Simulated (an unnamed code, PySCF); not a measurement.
Species: Be3, net charge 0, singlet state. 
Geometry from a B3LYP-D3(BJ)/def2-TZVP (unnamed code) optimisation:
```
Be
Be 1 2.1879
Be 1 2.1879 2 60.00
```
Charge 0, spin multiplicity 1.

Total electronic energies in hartree. Cores are frozen in the correlated levels unless marked. No spin-orbit coupling. Non-relativistic. CBS marks a two-point X^-3 extrapolation of the correlation energy; Hartree-Fock from the larger set. The program attaches cautions to a run behind HF/6-31G: large difference. The program attaches cautions to a run behind SCS-MP2/def2-SVPD: large difference. The program attaches cautions to a run behind CCSD/def2-SVP: large difference. The program attaches cautions to a run behind CCSD(T)/6-31G: large difference.

The Hartree-Fock reference is unstable (checked in the largest basis), which strains HF and MP2. The T1 diagnostic of CCSD in the largest basis is 0.039, which is high, so the coupled-cluster rows are less sure than usual.

```
level                                        program  energy (Eh)
------------------------------------  --------------  -----------
HF/6-31G                                     unnamed    -43.69744
RI-HF/def2-QZVPPD                            unnamed    -43.71783
BP86/def2-TZVPD                                PySCF    -44.03835
M06-L/def2-TZVPD                               PySCF    -44.04872
PBE0-D4/def2-TZVPD                   unnamed + dftd4    -43.96821
SCS-MP2/def2-SVPD                            unnamed    -43.75226
CCSD/def2-SVP                                unnamed    -43.78011
CCSD(T)/6-31G                                unnamed    -43.83410
CCSD(T)/CBS(def2-TZVPPD,def2-QZVPPD)         unnamed     -43.8970
```

Totals of different functionals don't rank their quality; only differences between species are comparable.
